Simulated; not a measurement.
One start relaxed at several levels (unnamed code in def2-SVP; the program runs unrestricted): hexamethyldisiloxane, multiplicity 3.

```xyz
27

C     -2.1240     1.3210    -1.8005
Si    -1.5206     0.0954    -0.5366
C     -2.3818     0.3167     1.1734
C     -1.6347    -1.6903    -1.1358
O      0.1161     0.4637    -0.3362
Si     1.4997     0.0955     0.3906
C      2.7530     1.3534    -0.2604
C      2.0866    -1.6533    -0.1277
C      1.3587     0.1922     2.2677
H     -3.1725     1.2197    -2.0193
H     -1.6296     1.2416    -2.7616
H     -2.0249     2.3996    -1.4674
H     -3.4694     0.1744     1.0704
H     -2.0079    -0.3859     1.8882
H     -2.2159     1.3488     1.5500
H     -2.6514    -1.9580    -1.3342
H     -1.3034    -2.3889    -0.4387
H     -1.1025    -1.8449    -2.0798
H      2.4166     2.4078     0.0265
H      3.7323     1.2693     0.1432
H      2.8922     1.3876    -1.3383
H      3.0139    -1.9149     0.2104
H      2.1097    -1.7228    -1.2551
H      1.4045    -2.3868     0.2383
H      2.3071     0.0824     2.7303
H      0.9328     1.1473     2.5617
H      0.6154    -0.5701     2.6409
```
Charge 0, spin multiplicity 3.

Bonds are judged by distance (1.2 times the sum of covalent radii, 1.32 for bridging hydrogen, 1.5 where pieces are held stiffly; atoms across a flat four-ring of two O, N, S or halogen bridges, and doubly bridged s-block atoms, are not joined).

The multiplicity alone is fixed; the levels may sit in different spatial states.

```
level                                                  first stationary point  lowering from it (kcal/mol)                                           final structure  point group  C–Si bonds (Å)  O–Si bonds (Å)   C–H bonds (Å)  lowest mode (cm⁻¹)  rough cost (core-s, shared machine)
------  ---------------------------------------------------------------------  ---------------------------  --------------------------------------------------------  -----------  --------------  --------------  --------------  ------------------  -----------------------------------
PBE      very flat minimum (lowest mode 9 cm⁻¹; its symmetry is not resolved)                          0.0  complex of C5H15OSi2 + CH3 (closest contact H···H 3.0 Å)           C1  1.884 to 1.899  1.686 to 1.692  1.099 to 1.112                   9                                 4000
r2SCAN  very flat minimum (lowest mode 13 cm⁻¹; its symmetry is not resolved)                          0.0  complex of C5H15OSi2 + CH3 (closest contact H···H 3.0 Å)           C1  1.871 to 1.885  1.671 to 1.676  1.091 to 1.105                  13                                 7000
PBE0     very flat minimum (lowest mode 4 cm⁻¹; its symmetry is not resolved)                          0.0  complex of C5H15OSi2 + CH3 (closest contact H···H 3.0 Å)           C1             [?]             [?]             [?]                   4                                10000
```

Task: Estimate the withheld PBE0 entries.

Result: 
- PBE0, C–Si bonds (Å): 1.873 to 1.884
- PBE0, O–Si bonds (Å): 1.667 to 1.673
- PBE0, C–H bonds (Å): 1.091 to 1.104

Which piece holds the spin is not read from the run. Distances between the pieces and their soft modes are only loosely converged.
PBE: At this level the state lies 91.6 kcal/mol above the end found at multiplicity 1.
PBE: At the end point <S²> = 2.00.
r2SCAN: At this level the state lies 89.2 kcal/mol above the end found at multiplicity 1.
r2SCAN, PBE0: At the end point <S²> = 2.01.
PBE0: At this level the state lies 92.6 kcal/mol above the end found at multiplicity 1.
